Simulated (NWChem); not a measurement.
```json
[
 {"": "A", "SMILES": "FC(F)(Cl)Br", "formula": "CBrClF2", "geometry optimised at": "B3LYP/6-31G* (spherical d)"},
 {"": "B", "SMILES": "[OH][W](=[NH])(=[S])[F]", "formula": "WNH2SOF", "geometry optimised at": "PBE0/def2-SVP"},
 {"": "C", "SMILES": "O=C1CC[SiH2]1", "formula": "C3H6OSi", "geometry optimised at": "B3LYP/6-31G* (spherical d)"},
 {"": "D", "SMILES": "OBO", "formula": "H3BO2", "geometry optimised at": "PBE0/def2-SVP"}
]
```

Task: Rank by dipole moment, lowest first, as NWChem gives it at PBE/def2-SVP; def2 core potentials past Kr. Flexible species stand in one conformer each, which need not be the lowest.

Result: A (0.18 D), D (1.63 D), C (2.40 D), B (3.62 D)
